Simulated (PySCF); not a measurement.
Gas-phase reaction: 4 SiH3Br + 3 SiF2 = SiBr4 + i-Si4H10 + 2 SiHF3

Method: PySCF energies plus ideal-gas RRHO corrections (1 bar). † marks an energy on the PBE0/def2-TZVP geometry and frequencies; other levels use their own. CCSD(T) freezes the core. 6-31G* has spherical d functions here. All species are closed-shell singlets. B3LYP is the form with VWN-RPA correlation. Br: all electrons, no relativistic terms. CCSD(T) isn't extrapolated to the basis-set limit. The harmonic model lacks anharmonicity and excited electronic states, which grow with temperature; levels with a mode under 35 cm⁻¹ are left out. Internal rotation in i-Si4H10 is treated as a harmonic vibration of one conformer, which makes the entropy rough. Soft modes under 120 cm⁻¹ make the harmonic entropy rough for SiBr4.

| level | ΔE electronic, kJ | ΔH°(298 K), kJ | ΔS°(298 K), J/K | ΔG°(1000 K), kJ |
|---|---|---|---|---|
| B3LYP/6-31G* | -407 | -388 | -476 | 67 |
| B3LYP/def2-TZVP† | -392 | -373 | -476 | 82 |
| BLYP/def2-TZVP† | -338 | -319 | -476 | 136 |
| CCSD(T)/def2-SVP† | -437 | -418 | -476 | 37 |
| HF/def2-TZVP† | -415 | -396 | -476 | 59 |
| M06-2X/def2-TZVP† | -459 | -440 | -476 | 15 |
| PBE0/def2-SVP† | -502 | -483 | -476 | -28 |
ΔH° is lowest at PBE0/def2-SVP† and highest at BLYP/def2-TZVP†. No reference value is set beside these.
